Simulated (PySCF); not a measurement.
C2H4F (SMILES [CH2]CF), doublet, at a GFN2-xTB geometry, with bond 4-1 at 2.4 times its length; CASSCF(5,7)/6-31G* in PySCF.

PySCF was given this input:
```python
from pyscf import gto, scf, mcscf
import numpy

mol = gto.M(
    atom='''
C     1.228281    0.131464    0.148424
C    -0.211391    0.364364    0.287548
F    -0.948811   -0.522678   -0.455364
H     2.087308   -1.764018   -1.355693
H     1.913985    0.758402    0.679129
H    -0.507454    1.373581   -0.050202
H    -0.554782    0.255471    1.331805
''',
    basis='6-31g*',
    charge=0,
    spin=1,
    verbose=4,
)

mf = scf.ROHF(mol)
mf.kernel()
mc = mcscf.CASSCF(mf, 7, 5)
mc.fix_spin_(ss=0.75)
mc.kernel()
occ = numpy.linalg.eigvalsh(mc.fcisolver.make_rdm1(mc.ci, mc.ncas, mc.nelecas))[::-1]
ss = mc.fcisolver.spin_square(mc.ci, mc.ncas, mc.nelecas)[0]
print('natural occupations', occ.round(4), ' <S^2>', round(ss, 4))
```

### Question
What does PySCF print? Leave out banner, timings and long lists.

### Answer

```
PySCF version 2.14.0

[INPUT] verbose = 4
[INPUT] num. atoms = 7
[INPUT] num. electrons = 25
[INPUT] charge = 0
[INPUT] spin (= nelec alpha-beta = 2S) = 1
[INPUT] symmetry False subgroup None
[INPUT] Mole.unit = angstrom
[INPUT] Symbol           X                Y                Z      unit          X                Y                Z       unit  Magmom
[...]
nuclear repulsion = 69.9698678300194
number of shells = 26
number of NR pGTOs = 97
number of NR cGTOs = 50
basis = 6-31g*
ecp = {}

******** <class 'pyscf.scf.rohf.ROHF'> ********
method = ROHF
initial guess = minao
damping factor = 0
level_shift factor = 0
DIIS = <class 'pyscf.scf.diis.CDIIS'>
diis_start_cycle = 1
diis_space = 8
diis_damp = 0
SCF conv_tol = 1e-09
SCF conv_tol_grad = None
SCF max_cycles = 50
direct_scf = True
direct_scf_tol = 1e-13
num. doubly occ = 12  num. singly occ = 1
Set gradient conv threshold to 3.16228e-05
init E= -177.237416956432
[...]
cycle= 1 E= -177.051938957466  delta_E= 0.185  |g|= 0.643  |ddm|= 1.56

WARN: HOMO -0.0864638726495741 >= LUMO -0.0935827192724958

cycle= 2 E= -177.202028118751  delta_E= -0.15  |g|= 0.439  |ddm|= 0.698
[...]
cycle= 3 E= -177.250272139662  delta_E= -0.0482  |g|= 0.0863  |ddm|= 0.248
[...]
cycle= 4 E= -177.257767514262  delta_E= -0.0075  |g|= 0.03  |ddm|= 0.157
[...]
cycle= 5 E= -177.258238615957  delta_E= -0.000471  |g|= 0.00586  |ddm|= 0.0367
[...]
cycle= 6 E= -177.25826336246  delta_E= -2.47e-05  |g|= 0.00179  |ddm|= 0.00868
[...]
cycle= 7 E= -177.258265525441  delta_E= -2.16e-06  |g|= 0.000585  |ddm|= 0.00239
[...]
cycle= 8 E= -177.258265838959  delta_E= -3.14e-07  |g|= 0.000123  |ddm|= 0.00135
[...]
cycle= 9 E= -177.25826584881  delta_E= -9.85e-09  |g|= 2.95e-05  |ddm|= 0.000226
[...]
cycle= 10 E= -177.25826584957  delta_E= -7.61e-10  |g|= 8.62e-06  |ddm|= 8.59e-05
[...]
Extra cycle  E= -177.25826584962  delta_E= -4.93e-11  |g|= 3.6e-06  |ddm|= 2.04e-05
converged SCF energy = -177.25826584962

******** <class 'pyscf.mcscf.mc1step.CASSCF'> ********
CAS (3e+2e, 7o), ncore = 10, nvir = 33
max_cycle_macro = 50
max_cycle_micro = 4
conv_tol = 1e-07
conv_tol_grad = None
orbital rotation max_stepsize = 0.02
orbital rotation threshold for CI restart = 0.01
augmented hessian ah_max_cycle = 30
augmented hessian ah_conv_tol = 1e-12
augmented hessian ah_linear dependence = 1e-14
augmented hessian ah_level shift = 1e-08
augmented hessian ah_start_tol = 2.5
augmented hessian ah_start_cycle = 3
augmented hessian ah_grad_trust_region = 3
[...]
CASCI E = -177.266242673875  S^2 = 0.7500000
[...]
macro iter   1 ( 21 JK    4 micro), CASSCF E = -177.277520450772  dE = -1.12777769e-02  S^2 = 0.7500000
               |grad[o]|=0.0245  |grad[c]|=0.0569  |ddm|=0.0216  |maxRot[o]|=0.171
macro iter   2 ( 21 JK    4 micro), CASSCF E = -177.286866650644  dE = -9.34619987e-03  S^2 = 0.7500000
               |grad[o]|=0.0193  |grad[c]|=0.0171  |ddm|=0.0317  |maxRot[o]|=0.252
macro iter   3 ( 21 JK    4 micro), CASSCF E = -177.292056011028  dE = -5.18936038e-03  S^2 = 0.7500000
               |grad[o]|=0.0129  |grad[c]|=0.0108  |ddm|=0.0163  |maxRot[o]|=0.194
macro iter   4 ( 17 JK    4 micro), CASSCF E = -177.295121588264  dE = -3.06557724e-03  S^2 = 0.7500000
               |grad[o]|=0.00947  |grad[c]|=0.0284  |ddm|=0.026  |maxRot[o]|=0.104
macro iter   5 ( 12 JK    3 micro), CASSCF E = -177.300236141484  dE = -5.11455322e-03  S^2 = 0.7500000
               |grad[o]|=0.0106  |grad[c]|=0.0258  |ddm|=0.0217  |maxRot[o]|=0.148
macro iter   6 ( 21 JK    4 micro), CASSCF E = -177.304522346879  dE = -4.28620540e-03  S^2 = 0.7500000
               |grad[o]|=0.0107  |grad[c]|=0.018  |ddm|=0.0217  |maxRot[o]|=0.262
macro iter   7 ( 21 JK    4 micro), CASSCF E = -177.306887569006  dE = -2.36522213e-03  S^2 = 0.7500000
               |grad[o]|=0.00805  |grad[c]|=0.0153  |ddm|=0.0117  |maxRot[o]|=0.155
macro iter   8 ( 17 JK    4 micro), CASSCF E = -177.307433629441  dE = -5.46060434e-04  S^2 = 0.7500000
               |grad[o]|=0.00477  |grad[c]|=0.00274  |ddm|=0.00512  |maxRot[o]|=0.0868
macro iter   9 ( 13 JK    3 micro), CASSCF E = -177.307450144106  dE = -1.65146652e-05  S^2 = 0.7500000
               |grad[o]|=0.00125  |grad[c]|=0.0002  |ddm|=0.000464  |maxRot[o]|=0.0138
macro iter  10 (  3 JK    1 micro), CASSCF E = -177.307450305533  dE = -1.61427408e-07  S^2 = 0.7500000
               |grad[o]|=0.000118  |grad[c]|=5.81e-05  |ddm|=4.22e-05  |maxRot[o]|=0.00165
macro iter  11 (  3 JK    1 micro), CASSCF E = -177.307450312238  dE = -6.70493705e-09  S^2 = 0.7500000
               |grad[o]|=3.14e-05  |grad[c]|=3.15e-05  |ddm|=1.16e-05  |maxRot[o]|=0.000286
1-step CASSCF converged in  11 macro (170 JK  36 micro) steps
CASSCF canonicalization
Density matrix diagonal elements [1.97751497 1.91626379 0.99841809 0.07552915 0.01055535 0.00849191
 0.01322675]
CASSCF energy = -177.307450312238
CASCI E = -177.307450312238  E(CI) = -5.73744982675399  S^2 = 0.7500000
natural occupations [1.9776 1.9165 0.9983 0.0767 0.0176 0.0096 0.0038]  <S^2> 0.75
```
